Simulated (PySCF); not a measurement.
Gas-phase reaction: BF₃ + NH₃ ⇌ BF₃.NH₃

Method: PySCF energies plus ideal-gas RRHO corrections (1 bar). † marks an energy on the PBE0/def2-TZVP geometry and frequencies; other levels use their own. CCSD(T) freezes the core. 6-31G* has spherical d functions here. All species are closed-shell singlets. B3LYP is the form with VWN-RPA correlation. Adducts (BF₃.NH₃) have no counterpoise correction, and HF, PBE, BLYP, B3LYP and PBE0 lack dispersion. BF₃.NH₃: computed as isolated molecules; such fragments, hydroxides, amides, oligomers or adducts are transient or little studied in the gas. CCSD(T) isn't extrapolated to the basis-set limit.

```json
[
 {"level": "B3LYP/6-31G*", "ΔH°(298 K), kJ": "-84"},
 {"level": "CCSD(T)/def2-SVP†", "ΔH°(298 K), kJ": "___"},
 {"level": "CCSD(T)/def2-TZVPP†", "ΔH°(298 K), kJ": "___"},
 {"level": "HF/6-31G*", "ΔH°(298 K), kJ": "-76"},
 {"level": "r2SCAN/def2-TZVP†", "ΔH°(298 K), kJ": "-90"}
]
```

Some entries are withheld; supply them.


- CCSD(T)/def2-SVP†, ΔH°(298 K), kJ: -100
- CCSD(T)/def2-TZVPP†, ΔH°(298 K), kJ: -85
